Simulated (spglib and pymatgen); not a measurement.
**Mn₄AsP₃: one structure**

The cell below is in an arbitrary setting: basis, origin, orientation and order of atoms are not standard.

```
Mn4AsP3
1.0
    4.04220    -4.52525     2.93944
   -1.13273     3.94291    -4.25393
    5.01528     3.22921     1.65791
As Mn P
1 4 3
Direct
  0.14885   0.21451   0.28804
  0.32965   0.52051   0.60724
  0.82955   0.61621   0.60734
  0.33695   0.01951   0.09994
  0.84915   0.15501   0.08774
  0.64925   0.06861   0.78764
  0.53055   0.09431   0.40634
  0.03435   0.94651   0.90254
```

Problem. Determine the space group and list the independent atoms.

Solution. Monoclinic, point group m, Pearson symbol mP8; the primitive cell holds 8 atoms. Sites, in one of the equivalent choices of origin:

Space group Pm (No. 6); a = 5.2723 Å, b = 3.2453 Å, c = 5.9098 Å, α = 90.00°, β = 90.00°, γ = 90.00°

| atom | site | symmetry | x | y | z |
|---|---|---|---|---|---|
| Mn | 1b | m | 0.5016 | 0.5000 | 0.6917 |
| Mn | 1b | m | 0.0090 | 0.5000 | 0.7958 |
| Mn | 1a | m | 0.4894 | 0.0000 | 0.3150 |
| Mn | 1a | m | 0.0089 | 0.0000 | 0.2000 |
| P | 1b | m | 0.1893 | 0.5000 | 0.4285 |
| P | 1a | m | 0.3042 | 0.0000 | 0.9213 |
| P | 1a | m | 0.8080 | 0.0000 | 0.5729 |
| As | 1b | m | 0.6897 | 0.5000 | 0.0748 |

Coordinates from mp-1221760 of the Materials Project (computed, not measured). Analysis: spglib and pymatgen, 0.01 Å.
